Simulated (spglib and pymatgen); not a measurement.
```cif
data_Cu5Y
_chemical_formula_sum 'Y1 Cu5'
_space_group_name_H-M_alt 'P6/mmm'
_space_group_IT_number 191
_space_group_name_Hall '-P 6 2'
_cell_length_a 5.00270
_cell_length_b 5.00270
_cell_length_c 4.03352
_cell_angle_alpha 90.000
_cell_angle_beta 90.000
_cell_angle_gamma 120.000
loop_
_atom_site_label
_atom_site_type_symbol
_atom_site_symmetry_multiplicity
_atom_site_Wyckoff_symbol
_atom_site_fract_x
_atom_site_fract_y
_atom_site_fract_z
_atom_site_occupancy
Y1 Y 1 a 0.00000 0.00000 0.00000 1
Cu1 Cu 2 c 0.33333 0.66667 0.00000 1
Cu2 Cu 3 g 0.50000 0.50000 0.50000 1
```

Question: Describe the stacking of atomic layers parallel to (101) and the surface mesh of an ideal cut.

Answer: Surface mesh 5.003 Å × 6.426 Å, angle 112.9°, area 29.61 Å². The stacking repeats (up to a lateral shift) every 2.952 Å. Layers (atoms within 0.1 Å grouped), per mesh:

| layer | height (Å) | atoms | gap to next (Å) |
|---|---|---|---|
| 1 | 0.00 | Cu | 0.49 |
| 2 | 0.49 | Cu | 0.49 |
| 3 | 0.98 | Cu | 0.98 |
| 4 | 1.97 | Y Cu2 | 0.98 |

Coordinates from mp-2797 of the Materials Project (computed, not measured). Analysis: spglib and pymatgen, 0.01 Å.
